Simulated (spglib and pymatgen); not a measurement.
Space group I4/mmm (No. 139); a = 5.6110 Å, b = 5.6110 Å, c = 11.2731 Å, α = 90.00°, β = 90.00°, γ = 90.00°

```json
[
 {"atom": "Y", "site": "4e", "symmetry": "4mm", "x": "0.0000", "y": "0.0000", "z": "0.2469"},
 {"atom": "Y", "site": "4c", "symmetry": "mmm.", "x": "0.0000", "y": "0.5000", "z": "0.0000"},
 {"atom": "Si", "site": "2a", "symmetry": "4/mmm", "x": "0.0000", "y": "0.0000", "z": "0.0000"},
 {"atom": "S", "site": "2b", "symmetry": "4/mmm", "x": "0.0000", "y": "0.0000", "z": "0.5000"},
 {"atom": "S", "site": "4d", "symmetry": "-4m2", "x": "0.0000", "y": "0.5000", "z": "0.2500"}
]
```

Q: Which reflections appear in the electron diffraction pattern down [101]?

A: one of each Friedel pair, out to 0.87 1/Å (kinematic intensities, thin crystal, no double diffraction; above 0.5 % of the strongest):

```
hkl      g (1/Å)  d (Å)  I (%)
-------  -------  -----  -----
020        0.356  2.806    100
040        0.713  1.403     22
4 0 -4     0.796  1.256     17
4 2 -4     0.872  1.146     13
4 -2 -4    0.872  1.146     13
```

Coordinates from mp-677445 of the Materials Project (computed, not measured). Worked out with spglib and pymatgen to 0.01 Å.
